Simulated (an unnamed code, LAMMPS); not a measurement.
# Which site? a vacancy of O in amorphous 29Ga2O3-71GeO2 (mol %) (86 atoms), part 3 of 3

Aim: make a vacancy of O at several sites of amorphous 29Ga2O3-71GeO2 (mol %) (86 atoms), relax each, and compare their energies.

unnamed code; Kohn-Sham DFT, PBE, PAW (set soft_2), plane waves.

The cell: 14 Ga, 17 Ge and 55 O. The quench rate of 100 K/ps is orders of magnitude faster than experiment. The starting topology of bonds comes from the classical model. The Brillouin zone is sampled at Γ only, in a cell whose shortest periodic width is 11 Å.

So far. Step 6 (Vacancy of O, site O75): The relaxation converged after 12 steps, 2.06 eV below its start, with a largest force component of 0.025 eV/Å.

## 7. Vacancy of O, site O54

The site has 2 bonded neighbours (Ge2) at 1.80 Å on average. 

The input, input.yaml:

```yaml
crystal:
  lattice:
    - [10.75796, 0.0, 0.0]
    - [0.0, 10.75796, 0.0]
    - [0.0, 0.0, 10.75796]
  atoms:
    [... atom lines 1 to 50 left out ...]
    - { symbol: O, position: [0.903, 0.04359, 0.26561] }
    - { symbol: O, position: [0.70778, 0.83769, 0.91897] }
    - { symbol: O, position: [0.52385, 0.6328, 0.37972] }
    - { symbol: O, position: [0.70595, 0.22079, 0.87787] }
    - { symbol: O, position: [0.44183, 0.36763, 0.41066] }
    - { symbol: O, position: [0.58197, 0.67321, 0.7503] }
    - { symbol: O, position: [0.87969, 0.11386, 0.71086] }
    [... atom lines 58 to 85 left out ...]
magnetization:
  spin_polarized: true
kpoints:
  mp_grid: { grid: [1, 1, 1] }
hamiltonian:
  xc: pbe
scf:
  occupations: { method: fermi_dirac, width: 0.025 }
  lower_state_search: "off"
output:
  forces: true
  eigenvalues: true
relax:
  f_tol: 0.05
  max_steps: 90
```

The run is started by

```sh
> dft run input.yaml --threads 4 --pin off --max-ram 8192MiB --backend cpu --events-out ev --progress --plain --runs-dir out
```

Numbers of over 12 decimals in the logs are rounded to 6 here.

The log of the run:

```text
[...]
Crystal: 85 atoms, lattice volume = 1245.059 Å³
Basis set: ecut = 420 eV, 24303 PW (Γ), exchange–correlation on 144×144×144 points (8 copies of the dense FFT grid, shifted against one another)
Bands: 458, of which v1, the nominal top of the filled ones, is band 372 counted from 1 (371 counted from 0)
Symmetry: 1 space group operations
[...]
k-points: 1
[...]
Starting moments: Σ|m| = 1.2 μB on 2 of 85 sites
[...]
SCF iter   1: F=—  HF=-156636.645842 eV  |F-HF|=—  |Δ(HF+E_count)|=         —  Δρ=4.86e-2 (↑4.58e-2 ↓4.86e-2)  dr2=7.29e1  dr2_m=1.47e0  M=0.000 μB ∫|m|=0.115 μB  β_m=0.30  ethr=3.10e-3  ⟨swp⟩=6.0  Hψ=3372  notcnv=0  defer=89
[...]
SCF iter  11: F=-156613.721854 eV  HF=-156613.721867 eV  |F-HF|=1.26e-5  |Δ(HF+E_count)|=   1.94e-5  Δρ=1.58e-5 (↑1.58e-5 ↓1.54e-5)  dr2=1.36e-5  dr2_m=3.99e-8  M=0.000 μB ∫|m|=0.000 μB  ethr=8.40e-9  ⟨swp⟩=11.0  Hψ=4706  notcnv=0
[...]
SCF 1 converged in 11 iterations: F = -156613.721854 eV  dr2 = 1.36e-5
[...]
relax step   1: F+E_penalty+E_count = -156613.72185398 eV  Δ(F+E_penalty+E_count) = +0.000e0 eV  max|allowed force component| = 5.815e-1 eV/Å  Δτ_max = 0.0000 Å  (11 SCF iters, dr2 threshold 6.25e-5 eV, accepted)
[...]
relax step   2: F+E_penalty+E_count = -156613.79168027 eV  Δ(F+E_penalty+E_count) = -6.983e-2 eV  max|allowed force component| = 2.198e-1 eV/Å  Δτ_max = 0.0960 Å  (7 SCF iters, dr2 threshold 2.11e-5 eV, accepted)
[...]
relax step   3: F+E_penalty+E_count = -156613.81080555 eV  Δ(F+E_penalty+E_count) = -1.913e-2 eV  max|allowed force component| = 8.802e-2 eV/Å  Δτ_max = 0.0470 Å  (7 SCF iters, dr2 threshold 3.02e-6 eV, accepted)
[...]
relax step   4: F+E_penalty+E_count = -156613.81643595 eV  Δ(F+E_penalty+E_count) = -5.630e-3 eV  max|allowed force component| = 8.859e-2 eV/Å  Δτ_max = 0.0248 Å  (9 SCF iters, accepted)
[...]
relax step   5: F+E_penalty+E_count = -156613.82106893 eV  Δ(F+E_penalty+E_count) = -4.633e-3 eV  max|allowed force component| = 6.260e-2 eV/Å  Δτ_max = 0.0336 Å  (9 SCF iters, accepted)
[...]
relax step   6: F+E_penalty+E_count = -156613.80522286 eV  Δ(F+E_penalty+E_count) = +1.585e-2 eV  max|allowed force component| = 1.530e-1 eV/Å  Δτ_max = 0.2000 Å  (10 SCF iters, rejected (line search))
[...]
relax step   7: F+E_penalty+E_count = -156613.82620908 eV  Δ(F+E_penalty+E_count) = -5.140e-3 eV  max|allowed force component| = 3.695e-2 eV/Å  Δτ_max = 0.0929 Å  (10 SCF iters, accepted)
SCF converged after 10 iterations
Magnetization: 0.0000 μB (372.0000 up, 372.0000 down)
Absolute magnetization: 0.0000 μB (∫|ρ↑−ρ↓|, with the PAW one-centre terms)
[...]
Per-site moments (μB) at R_I (Å): [(-1.5244562952580097e-9, 0.755793), (-3.6654869632999193e-10, 0.759468), (4.8807428742661655e-11, 0.756194), (-1.4453946953657161e-10, 0.778436), (-4.874637908044274e-10, [...]
Free energy (F): -156613.826209 eV
[...]
Internal energy: -156613.826209 eV  (E = F + TS)
E sigma→0 (E₀):  -156613.826209 eV
Fermi energy:    5.002841 eV
[...]
Σ components = -156613.826209   (vs F -156613.826209, Δ=0.00e0)
--- Forces (eV/Å), atoms counted from 1 ---
  atom   1  Ga    -0.00580599    -0.00305191     0.01102250
  atom   2  Ga    -0.00023194    -0.00370793    -0.00571792
  atom   3  Ga    -0.00994874     0.01072906     0.00306609
  atom   4  Ga     0.00550992     0.00599364     0.00210204
[...]
atom  85  O     -0.00667703     0.01512553     0.00592848
  max |Σ_I F_I| component: 5.79e-5 eV/Å
--- Band table (eV) ---
[...]
--- Relaxed structure (7 steps of the walk, 6 accepted, 0 SCFs on fresh bases) ---
  F+E_penalty+E_count = -156613.82620908 eV   max|allowed force component| = 3.695e-2 eV/Å
  atoms:
    - { symbol: Ga, position: [0.636136, 0.518157, 0.992222] }
    - { symbol: Ga, position: [0.311801, 0.867419, 0.539127] }
    - { symbol: Ga, position: [0.652745, 0.258454, 0.452095] }
    - { symbol: Ga, position: [0.359438, 0.434307, 0.057182] }
[...]
- { symbol: O, position: [0.857519, 0.891665, 0.537037] }
```

Elapsed: 8.2 min, on 4 threads of Arm Neoverse N1, shared host; peak memory 3 GiB; 32 min of CPU time.

The relaxation converged after 7 steps, 0.104 eV below its start, with a largest force component of 0.037 eV/Å.

## 8. Vacancy of O, site O55

The site has 2 bonded neighbours (Ge2) at 1.78 Å on average. 

Input and log are left out; they have the form of those shown for this kind of step.

Run time: 15 min. Hardware: 4 threads of Arm Neoverse N1, shared host; peak memory 3.1 GiB.

The relaxation converged after 13 steps, 0.469 eV below its start, with a largest force component of 0.027 eV/Å.

## 9. Vacancy of O, site O67

The site has 3 bonded neighbours (Ga2Ge) at 1.94 Å on average. 

input.yaml, the sections that differ from step 7:

```yaml
crystal:
  lattice:
    - [10.75796, 0.0, 0.0]
    - [0.0, 10.75796, 0.0]
    - [0.0, 0.0, 10.75796]
  atoms:
    [... atom lines 1 to 63 left out ...]
    - { symbol: O, position: [0.83438, 0.38983, 0.13895] }
    - { symbol: O, position: [0.35479, 0.51616, 0.21359] }
    - { symbol: O, position: [0.63321, 0.51775, 0.16382] }
    - { symbol: O, position: [0.45073, 0.19421, 0.77893] }
    - { symbol: O, position: [0.72157, 0.66232, 0.53925] }
    - { symbol: O, position: [0.99136, 0.6523, 0.54738] }
    - { symbol: O, position: [0.79076, 0.65837, 0.27919] }
    [... atom lines 71 to 85 left out ...]
# magnetization, kpoints, hamiltonian, scf, output, relax: as in step 7
```

The log of the run:

```text
[...]
Pseudopotentials: kind: paw
Pseudopotential: Ga, paw, valence charge 13, recommended cutoff 420 eV (normal), Ga.paw
Pseudopotential: Ge, paw, valence charge 14, recommended cutoff 420 eV (normal), Ge.paw
Pseudopotential: O, paw, valence charge 6, recommended cutoff 420 eV (normal), O.paw
[... 5 lines on functional and potentials left out ...]
Crystal: 85 atoms, lattice volume = 1245.059 Å³
Basis set: ecut = 420 eV, 24303 PW (Γ), exchange–correlation on 144×144×144 points (8 copies of the dense FFT grid, shifted against one another)
Bands: 458, of which v1, the nominal top of the filled ones, is band 372 counted from 1 (371 counted from 0)
Symmetry: 1 space group operations
Space group: P1 (ITA 1), of the structure as read, at distance tolerance 1.1e-4 Å
Magnetic group: BNS 1.1 (UNI 1), of the structure as read, at distance tolerance 1.1e-4 Å
k-points: 1
[... 7 lines on functional and potentials left out ...]
Initial density: superposition of atomic densities (chi_scale 0.1, normalization cell, long waves kept (reshape's long-wave potential 0.85 eV rms))
Starting moments: Σ|m| = 1.8 μB on 3 of 85 sites
Initial wavefunctions: pseudopotential atomic-orbital guess
[...]
SCF iter   1: F=—  HF=-156636.780732 eV  |F-HF|=—  |Δ(HF+E_count)|=         —  Δρ=5.07e-2 (↑4.48e-2 ↓5.07e-2)  dr2=7.53e1  dr2_m=2.27e0  M=0.000 μB ∫|m|=0.150 μB  β_m=0.30  ethr=3.10e-3  ⟨swp⟩=6.0  Hψ=3370  notcnv=0  defer=98
preconditioner: auto → Resta (q_TF=auto, 2.504 Å⁻¹)  ε∞=3.1  [insulator: Δε(μ)=1.504 eV  Ē_g=19.894 eV  σ=0.025 eV  W_gap=1.00  n_scr=340 (ndim 8)  ℏωp=28.7 eV  f_vac=0.147  D(μ)=0.00/eV (n_scr^D=0)  ε∞_Penn≈3.1]
spin=Collinear: Resta preconditioning applied to the charge; magnetization (m = ρ↑ − ρ↓) channel mixes plain (no charge-response kernel on spin).
SCF iter   2: F=—  HF=-156621.322671 eV  |F-HF|=—  |Δ(HF+E_count)|=    1.55e1  Δρ=3.22e-2 (↑2.81e-2 ↓3.22e-2)  dr2=2.71e1  dr2_m=1.12e0  M=0.000 μB ∫|m|=0.117 μB  β_m=0.30  ethr=3.10e-3  ⟨swp⟩=2.5  Hψ=1543  notcnv=0  defer=154
SCF iter   3: F=—  HF=-156613.951283 eV  |F-HF|=—  |Δ(HF+E_count)|=    7.37e0  Δρ=1.41e-2 (↑1.25e-2 ↓1.41e-2)  dr2=3.49e0  dr2_m=5.56e-1  M=0.000 μB ∫|m|=0.093 μB  β_m=0.30  ethr=3.10e-3  ⟨swp⟩=3.0  Hψ=2300  notcnv=0  defer=154
SCF iter   4: F=—  HF=-156613.068860 eV  |F-HF|=—  |Δ(HF+E_count)|=   8.82e-1  Δρ=5.66e-3 (↑5.66e-3 ↓5.42e-3)  dr2=2.98e-1  dr2_m=2.74e-1  M=0.000 μB ∫|m|=0.069 μB  β_m=0.30  ethr=4.69e-4  ⟨swp⟩=3.0  Hψ=1256  notcnv=0  defer=154
SCF iter   5: F=—  HF=-156613.171771 eV  |F-HF|=—  |Δ(HF+E_count)|=   1.03e-1  Δρ=4.08e-3 (↑4.08e-3 ↓3.56e-3)  dr2=1.09e-1  dr2_m=1.36e-1  M=0.000 μB ∫|m|=0.052 μB  β_m=0.30  ethr=4.01e-5  ⟨swp⟩=2.5  Hψ=1464  notcnv=0  defer=154
[...]
relax step   2: F+E_penalty+E_count = -156613.56489717 eV  Δ(F+E_penalty+E_count) = -2.951e-1 eV  max|allowed force component| = 5.876e-1 eV/Å  Δτ_max = 0.1937 Å  (7 SCF iters, dr2 threshold 5.73e-5 eV, accepted)
relax step   5: F+E_penalty+E_count = -156613.98969790 eV  Δ(F+E_penalty+E_count) = -9.673e-2 eV  max|allowed force component| = 4.120e-1 eV/Å  Δτ_max = 0.1748 Å  (7 SCF iters, dr2 threshold 4.55e-5 eV, accepted)
relax step  10: F+E_penalty+E_count = -156614.32231823 eV  Δ(F+E_penalty+E_count) = -3.999e-2 eV  max|allowed force component| = 1.919e-1 eV/Å  Δτ_max = 0.0772 Å  (6 SCF iters, dr2 threshold 8.90e-5 eV, accepted)
relax step  15: F+E_penalty+E_count = -156614.38558384 eV  Δ(F+E_penalty+E_count) = +2.146e-3 eV  max|allowed force component| = 2.271e-1 eV/Å  Δτ_max = 0.2000 Å  (9 SCF iters, dr2 threshold 2.91e-6 eV, rejected (line search))
relax step  20: F+E_penalty+E_count = -156614.41673447 eV  Δ(F+E_penalty+E_count) = -2.772e-3 eV  max|allowed force component| = 6.434e-2 eV/Å  Δτ_max = 0.0658 Å  (9 SCF iters, accepted)
relax step  22: F+E_penalty+E_count = -156614.42050168 eV  Δ(F+E_penalty+E_count) = -1.860e-3 eV  max|allowed force component| = 3.635e-2 eV/Å  Δτ_max = 0.0412 Å  (9 SCF iters, accepted)
[...]
spin=Collinear: Resta preconditioning applied to the charge; magnetization (m = ρ↑ − ρ↓) channel mixes plain (no charge-response kernel on spin).
[...]
Step cancelled. What follows is not a result of the run: it is the report of the last solve that finished, which converged after 9 SCF iterations.
Magnetization: 0.0000 μB (372.0000 up, 372.0000 down)
Absolute magnetization: 0.0000 μB (∫|ρ↑−ρ↓|, with the PAW one-centre terms)
Spin contamination: 0.0000 ħ² per cell (⟨S²⟩ above its minimum at these occupations)
Per-site moments (μB) at R_I (Å): [(7.007074321647767e-10, 0.765287), (-1.7581542003397824e-10, 0.757623), (1.670821676264508e-10, 0.749077), (1.7300413803596232e-10, 0.775961), (2.994428936152351e-10, 0.797194), [...]
Free energy (F): -156614.420502 eV
Harris-Foulkes:  -156614.420502 eV  (|F-HF|=3.70e-9)
Internal energy: -156614.420502 eV  (E = F + TS)
E sigma→0 (E₀):  -156614.420502 eV
Fermi energy:    5.124298 eV
--- Per-component energies (eV) ---
[...]
Σ components = -156614.420502   (vs F -156614.420502, Δ=0.00e0)
--- Forces (eV/Å), atoms counted from 1 ---
  atom   1  Ga     0.00364241    -0.00589636    -0.01071674
  atom   2  Ga     0.00163518     0.00576211    -0.00380734
  atom   3  Ga     0.00066203    -0.00718114     0.00044809
  atom   4  Ga    -0.00514550    -0.00648552    -0.00559883
[...]
atom  85  O     -0.02307617    -0.00069466     0.01381472
  max |Σ_I F_I| component: 1.82e-5 eV/Å
--- Band table (eV) ---
  k-point 0 ↑: bands = ["-20.5891", "-20.5776", "-20.5501", "-20.4232", [... 442 levels ...], "13.2699", "13.3121", "13.3951", "13.4076", "13.4584", "13.5236", "13.5768", "13.6130", "13.7267", "13.7313", "13.7778", "13.8696"]
  k-point 0 ↓: bands = ["-20.5891", "-20.5776", "-20.5501", "-20.4232", [... 442 levels ...], "13.2699", "13.3121", "13.3951", "13.4076", "13.4584", "13.5236", "13.5768", "13.6130", "13.7267", "13.7313", "13.7778", "13.8696"]
End of that report.
Error: SIGTERM received: cancelled by the caller after 8 completed SCF iterations
```

The job ended after 25 min (4 threads; peak memory 3.1 GiB).

The relaxation was stopped at its limit after 22 steps, 1.15 eV below its start, with a largest force component of 0.036 eV/Å.

## 10. The sites compared

All these cells hold the same atoms, so their energies can be compared with no chemical potential.

```
 site  neighbours  mean distance (Å)  atoms within 6 Å  energy over the best site (eV)  before relaxation (eV)  gain on relaxing (eV)
  O75         Ga4               2.01                66                            0.00                    0.65                   2.06
  O52         Ge2               1.80                67                            0.34                    0.01                   1.07
O67 *       Ga2Ge               1.94                64                            0.80                    0.54                   1.15
  O55         Ge2               1.78                60                            0.93                    0.00                   0.47
  O54         Ge2               1.80                59                            1.39                    0.09                   0.10
```

* The relaxation didn't finish, so this cell's energy would fall further, and differences against it can move either way. Neighbours are those of the relaxed host within 2.27 Å (O-Ge), 2.33 Å (O-Ga); other pairs aren't counted.

## 11. Outcome

The cheapest site is O75 (4 neighbours, Ga4); the dearest, O54 (2 neighbours, Ge2), costs 1.4 eV more. By coordination the energies over the best site are 0.34 to 1.39 eV with 2 neighbours, 0.80 eV with 3 neighbours and 0.00 eV with 4 neighbours. Relaxation changes the order: the best site before relaxing was O55.

**Limits.** Defects are neutral and interact with their images. The reference ran with fixed occupations, but 5 of the 5 defect cells with fermi-dirac smearing of 0.025 eV, spin polarised. In a disordered cell the relaxation can also rearrange atoms far from the site. In the spin-polarised runs the search for a state of lower energy was switched off. Only 5 of the 55 O sites were tried; unless symmetry makes the others alike to these, a cheaper one may exist. The stress is far from hydrostatic: its diagonal is -2.5, -3.6, -6.1 GPa, compression counted positive. The pressure of -4.0 GPa shows the cell to be stretched for this functional.

The DFT runs together took 81 min of wall time.

[Logs are printed without paths, hosts, clocks, repeated set-up lines and the standing remarks that a program may print on its own settings, such as how far it seeks lower states.]

[Hosts, paths, dates, database ids (printed as entryN), source tags and the programs' standing remarks are cut or masked in the printed files.]
